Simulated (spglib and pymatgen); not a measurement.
## SrPrGa₃O₇: a form to analyse

```
CELL_PARAMETERS angstrom
      5.71027    -5.73742     0.00000
      5.71027     5.73742     0.00000
      0.00000     0.00000     5.36794
ATOMIC_POSITIONS crystal
  Sr 0.16160 0.83840 0.49020
  Sr 0.83840 0.16160 0.49020
  Pr 0.66280 0.66280 0.51090
  Pr 0.33720 0.33720 0.51090
  Ga 0.35720 0.64280 0.03460
  Ga 0.64280 0.35720 0.03460
  Ga 0.85550 0.85550 0.96580
  Ga 0.14450 0.14450 0.96580
  Ga 0.50000 0.00000 0.99850
  Ga 0.00000 0.50000 0.99850
  O  0.00000 0.00000 0.81370
  O  0.50000 0.50000 0.20550
  O  0.41890 0.83510 0.20500
  O  0.58110 0.16490 0.20500
  O  0.16490 0.58110 0.20500
  O  0.83510 0.41890 0.20500
  O  0.90630 0.65910 0.79100
  O  0.09370 0.34090 0.79100
  O  0.34090 0.09370 0.79100
  O  0.65910 0.90630 0.79100
  O  0.36970 0.63030 0.69580
  O  0.63030 0.36970 0.69580
  O  0.85060 0.85060 0.30260
  O  0.14940 0.14940 0.30260
```

Question: Compute the reciprocal basis b1, b2, b3 (a_i·b_j = 2π δ_ij).

Answer: rows in 1/Å:
```
 0.5502  -0.5476   0.0000
 0.5502   0.5476   0.0000
 0.0000   0.0000   1.1705
```

Zone volume 0.7052 Å⁻³.

Question: Reduce the Γ-centred 4×4×6 Monkhorst–Pack mesh by symmetry and time reversal: how many points are left?

Answer: 28 of 96.

Coordinates from mp-1218050 of the Materials Project (computed, not measured). Worked out with spglib and pymatgen to 0.01 Å.
